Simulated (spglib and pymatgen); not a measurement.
**Pr$_{4}$Bi$_{3}$ in I-43d**

Space group I-43d (No. 220); a = 9.7552 Å, b = 9.7552 Å, c = 9.7552 Å, α = 90.00°, β = 90.00°, γ = 90.00°

| atom | site | symmetry | x | y | z |
|---|---|---|---|---|---|
| Pr | 16c | .3. | 0.1793 | 0.1793 | 0.1793 |
| Bi | 12b | -4.. | 0.1250 | 0.5000 | 0.2500 |

Task: List all atoms of the conventional cell.

Result: 28 atoms, in fractional coordinates:

```tsv
atom	x	y	z
Pr	0.0707	0.4293	0.5707
Pr	0.0707	0.5707	0.9293
Pr	0.1793	0.1793	0.1793
Pr	0.1793	0.8207	0.3207
Pr	0.3207	0.1793	0.8207
Pr	0.3207	0.8207	0.6793
Pr	0.4293	0.4293	0.4293
Pr	0.4293	0.5707	0.0707
Pr	0.5707	0.0707	0.4293
Pr	0.5707	0.9293	0.0707
Pr	0.6793	0.3207	0.8207
Pr	0.6793	0.6793	0.6793
Pr	0.8207	0.3207	0.1793
Pr	0.8207	0.6793	0.3207
Pr	0.9293	0.0707	0.5707
Pr	0.9293	0.9293	0.9293
Bi	0.0000	0.2500	0.8750
Bi	0.0000	0.7500	0.6250
Bi	0.1250	0.5000	0.2500
Bi	0.2500	0.1250	0.5000
Bi	0.2500	0.8750	0.0000
Bi	0.3750	0.5000	0.7500
Bi	0.5000	0.2500	0.1250
Bi	0.5000	0.7500	0.3750
Bi	0.6250	0.0000	0.7500
Bi	0.7500	0.3750	0.5000
Bi	0.7500	0.6250	0.0000
Bi	0.8750	0.0000	0.2500
```

Coordinates from mp-23314 of the Materials Project (computed, not measured). Analysis: spglib and pymatgen, 0.01 Å.
